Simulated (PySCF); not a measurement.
Gas-phase reaction: Mg + 2 F ⇌ MgF₂

Method: PySCF energies plus ideal-gas RRHO corrections (1 bar). Table values come from the NASA 1993 polynomials. † marks an energy on the PBE0/def2-TZVP geometry and frequencies; other levels use their own. MP2 and CCSD(T) freeze the core. 6-31G* has spherical d functions here. Open shells (unrestricted): F (multiplicity 2); the rest are closed-shell singlets. Spin-orbit splitting is ignored; it lowers the true energy and changes the entropy of F. B3LYP is the form with VWN-RPA correlation. For Mg the outer core is correlated in a valence basis, which is rough. MP2 isn't extrapolated to the basis-set limit. CCSD(T) isn't extrapolated to the basis-set limit. The table's entry may be an old estimate for MgF₂ (not checked at source).

```csv
level,"ΔH°(298 K), kJ"
table,-1032.7
B3LYP/def2-TZVP†,…
CCSD(T)/def2-SVP†,-954.6
HF/6-31G*,…
HF/def2-TZVP†,-721.2
MP2/def2-SVP†,-1033.7
MP2/def2-TZVPP†,-1056.8
PBE/def2-SVP,-1049.0
PBE0/def2-QZVP†,-994.0
LDA/def2-TZVP†,…
ωB97M-V/def2-TZVP†,-994.3
ωB97X-V/def2-TZVP†,…
```

Question: Fill in the missing entries.

Answer: 
- B3LYP/def2-TZVP†, ΔH°(298 K), kJ: -990.1
- HF/6-31G*, ΔH°(298 K), kJ: -724.3
- LDA/def2-TZVP†, ΔH°(298 K), kJ: -1153.0
- ωB97X-V/def2-TZVP†, ΔH°(298 K), kJ: -1010.6
